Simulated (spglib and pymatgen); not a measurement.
This cell was written in a non-standard basis with a shifted origin.

```xyz
9
Lattice="1.8313 -1.8757 2.8191 -5.4429 -4.0330 0.8524 -0.5234 -5.8195 -3.5321" Properties=species:S:1:pos:R:3 pbc="T T T"
Al    -0.9225    -7.4226    -1.1754
Al     0.6365    -3.3949     0.4917
Al    -1.8047    -3.9241     1.7254
Ni    -2.5112    -6.2582     0.6314
Ni    -1.4381    -2.0362     0.1150
Ni    -4.5000    -9.5424    -0.2619
Tm    -4.0097    -7.1119    -1.5916
Tm    -1.6560    -4.4591    -1.3556
Tm    -4.6149    -4.3900     0.6125
```

Problem. Find the space group, the conventional cell and the occupied Wyckoff positions.

Solution. Hexagonal, point group -6m2, Pearson symbol hP9; the primitive cell holds 9 atoms. Sites, in one of the equivalent choices of origin:

Space group P-62m (No. 189); a = b = 6.8276 Å, c = 3.8496 Å, α = β = 90.00°, γ = 120.00°

```json
[
 {"atom": "Tm", "site": "3g", "symmetry": "m2m", "x": "0.5837", "y": "0.5837", "z": "0.5000"},
 {"atom": "Al", "site": "3f", "symmetry": "m2m", "x": "0.2356", "y": "0.2356", "z": "0.0000"},
 {"atom": "Ni", "site": "2c", "symmetry": "-6..", "x": "0.3333", "y": "0.6667", "z": "0.0000"},
 {"atom": "Ni", "site": "1b", "symmetry": "-62m", "x": "0.0000", "y": "0.0000", "z": "0.5000"}
]
```

Coordinates from mp-1087523 of the Materials Project (computed, not measured). By spglib and pymatgen, symprec 0.01 Å.
